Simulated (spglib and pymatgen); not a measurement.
Space group Pbcn (No. 60); a = 8.2880 Å, b = 14.1125 Å, c = 7.0446 Å, α = β = γ = 90.00°

```json
[
 {"atom": "Cs", "site": "4c", "symmetry": ".2.", "x": "0.0000", "y": "0.3338", "z": "0.2500"},
 {"atom": "Cr", "site": "4a", "symmetry": "-1", "x": "0.0000", "y": "0.0000", "z": "0.0000"},
 {"atom": "I", "site": "8d", "symmetry": "1", "x": "0.2443", "y": "0.0828", "z": "0.2152"},
 {"atom": "I", "site": "4c", "symmetry": ".2.", "x": "0.0000", "y": "0.1561", "z": "0.7500"}
]
```

All I atoms are moved by 0.15 Å along [001], the rest is kept.

Task: Which space group has the crystal after this change?

Result: Orthorhombic, point group mm2 (order 4, from 8), Pearson symbol oP20. (No energy is implied.) Sites in one of the equivalent settings:

Space group Pca2₁ (No. 29); a = 14.1125 Å, b = 8.2880 Å, c = 7.0446 Å, α = β = γ = 90.00°

| atom | site | symmetry | x | y | z |
|---|---|---|---|---|---|
| Cs | 4a | 1 | 0.9162 | 0.2500 | 0.2500 |
| Cr | 4a | 1 | 0.2500 | 0.2500 | 0.0000 |
| I | 4a | 1 | 0.1672 | 0.4943 | 0.3061 |
| I | 4a | 1 | 0.1672 | 0.0057 | 0.2365 |
| I | 4a | 1 | 0.4061 | 0.2500 | 0.2713 |

The structure is the DFT-relaxed one (GGA, GGA+U or r2SCAN) of Materials Project entry mp-580597. Analysis: spglib and pymatgen, 0.01 Å.
